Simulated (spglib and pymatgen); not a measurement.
Simulated powder pattern, Co Kα, λ = 1.79026 Å (kinematic, ideal powder, no thermal factors, no anomalous dispersion; the 14 strongest lines at most, above 1 %, up to 2θ = 90°):

```
2θ (°)  I/Imax (%)
------  ----------
15.35          100
15.42           37
21.82           34
26.79           22
34.79           70
34.88           87
41.40           31
41.42           36
41.50           28
41.62           25
57.76           18
57.90           19
66.86           17
69.21           33
```

To which candidate does the pattern belong?
A) Ba(IrO3)2, R3, hexagonal axes (No. 146), a = b = 13.4011 Å, c = 8.1579 Å, α = β = 90.00°, γ = 120.00°
B) La3IrO7, Cmcm (No. 63), a = 11.2413 Å, b = 7.4474 Å, c = 7.6207 Å, α = β = γ = 90.00°
C) SrIrO3, Pnma (No. 62), a = 5.6889 Å, b = 7.9436 Å, c = 5.6417 Å, α = β = γ = 90.00°
D) CaIrO3, Pnma (No. 62), a = 5.6450 Å, b = 7.6463 Å, c = 5.2983 Å, α = β = γ = 90.00°

A, Ba(IrO3)2, R3, hexagonal axes (No. 146), a = b = 13.4011 Å, c = 8.1579 Å, α = β = 90.00°, γ = 120.00°

Other candidates: La3IrO7, DFT-relaxed, Materials Project mp-1191066; CaIrO3, DFT-relaxed, Materials Project mp-555735; SrIrO3, DFT-relaxed, Materials Project mp-1105160.

Coordinates from mp-674187 of the Materials Project (computed, not measured). Analysis: spglib and pymatgen, 0.01 Å.
